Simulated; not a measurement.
**Refining one setting for GaN (P6_3mc, 8 atoms in the cell)**

```
CELL_PARAMETERS angstrom
      3.12216     0.00000     0.00000
     -1.56108     2.70387     0.00000
      0.00000     0.00000    10.22117
ATOMIC_POSITIONS crystal
  Ga 0.00000 0.00000 0.00000
  Ga 0.00000 0.00000 0.50000
  Ga 0.66667 0.33333 0.75018
  Ga 0.33333 0.66667 0.25018
  N  0.00000 0.00000 0.81216
  N  0.00000 0.00000 0.31216
  N  0.66667 0.33333 0.56329
  N  0.33333 0.66667 0.06329
```

Method: PBE (plane waves, PAW).

The starting cell was generated: these elements placed on a structure prototype, without a prior relaxation; it need not be a known phase or ordering of this composition. Its lattice was rescaled by a random factor within 2.5 % of one. In the base run, with a pressure of about 18 GPa the cell is away from its equilibrium volume at this level. The program's pressure includes its estimate of the finite-basis (Pulay) stress.

Held fixed: basis.ecutwfc = 30.9 Ry; kpoints.mp_grid.grid = 6 6 2; hamiltonian.xc = pbe; hamiltonian.pseudopotentials = {kind: paw} (the program's default PAW files); scf.occupations.method = methfessel_paxton; scf.occupations.width = 0.0037 Ry.

ΔF is the free energy per atom less that of the last row (1e-12 eV).

The program starts here from atomic densities corrected by a trained network and corrects its stress for the error left by an unfinished SCF, so loose thresholds cost less than they might elsewhere.

| scf.convergence.dr2_threshold | ΔF (meV/atom) | pressure (GPa) | largest force (eV/Å) | gap on the mesh (eV) | iterations |
|---|---|---|---|---|---|
| 0.1 eV | 0.00 | 17.99 | 0.196 | 2.165 | 2 |
| 0.01 eV | 0.00 | 17.99 | 0.196 | 2.165 | 2 |
| 0.001 eV | 0.00 | 17.98 | 0.196 | 2.166 | 3 |
| 0.0001 eV | 0.00 | 17.97 | 0.196 | 2.167 | 4 |
| 1e-05 eV | 0.00 | 17.97 | 0.196 | 2.167 | 4 |
| 1e-06 eV | 0.00 | 17.98 | 0.196 | 2.167 | 5 |
| 1e-08 eV | 0.00 | 17.98 | 0.196 | 2.167 | 7 |
| 1e-10 eV | 0.00 | 17.98 | 0.196 | 2.167 | 9 |
| 1e-12 eV | 0.00 | 17.98 | 0.196 | 2.167 | 11 |

Largest force within 0.005 eV/Å of the last row: from scf.convergence.dr2_threshold = 0.1 eV on, the coarsest one. The value it settles on is 0.196 eV/Å at this level of theory and with the other settings as held.

Energy within 2 meV/atom of the last row: from scf.convergence.dr2_threshold = 0.1 eV on, the coarsest one.

Gaps are taken between levels on the mesh.

Keys are those of the program.
